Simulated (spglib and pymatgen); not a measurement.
```cif
data_As4Ni4V4
_chemical_formula_sum 'V4 Ni4 As4'
_space_group_name_H-M_alt 'P 1'
_space_group_IT_number 1
_cell_length_a 6.02455
_cell_length_b 3.69976
_cell_length_c 7.12059
_cell_angle_alpha 90.000
_cell_angle_beta 90.000
_cell_angle_gamma 90.000
loop_
_space_group_symop_operation_xyz
  'x, y, z'
loop_
_atom_site_label
_atom_site_type_symbol
_atom_site_fract_x
_atom_site_fract_y
_atom_site_fract_z
_atom_site_occupancy
V1 V 0.52683 0.25000 0.82995 1
V2 V 0.47317 0.75000 0.17005 1
V3 V 0.97317 0.75000 0.32995 1
V4 V 0.02683 0.25000 0.67005 1
Ni1 Ni 0.64625 0.25000 0.43650 1
Ni2 Ni 0.35375 0.75000 0.56350 1
Ni3 Ni 0.85375 0.75000 0.93650 1
Ni4 Ni 0.14625 0.25000 0.06350 1
As1 As 0.75993 0.25000 0.12351 1
As2 As 0.24007 0.75000 0.87649 1
As3 As 0.74007 0.75000 0.62351 1
As4 As 0.25993 0.25000 0.37649 1
```

Question: Find the space group, the conventional cell and the occupied Wyckoff positions.

Answer: Orthorhombic, point group mmm, Pearson symbol oP12; the primitive cell holds 12 atoms. Sites, in one of the equivalent choices of origin:

Space group Pnma (No. 62); a = 6.0245 Å, b = 3.6998 Å, c = 7.1206 Å, α = β = γ = 90.00°

| atom | site | symmetry | x | y | z |
|---|---|---|---|---|---|
| V | 4c | .m. | 0.0268 | 0.2500 | 0.6701 |
| Ni | 4c | .m. | 0.1462 | 0.2500 | 0.0635 |
| As | 4c | .m. | 0.2599 | 0.2500 | 0.3765 |

Structure: Materials Project mp-1101976, relaxed with DFT. By spglib and pymatgen, symprec 0.01 Å.
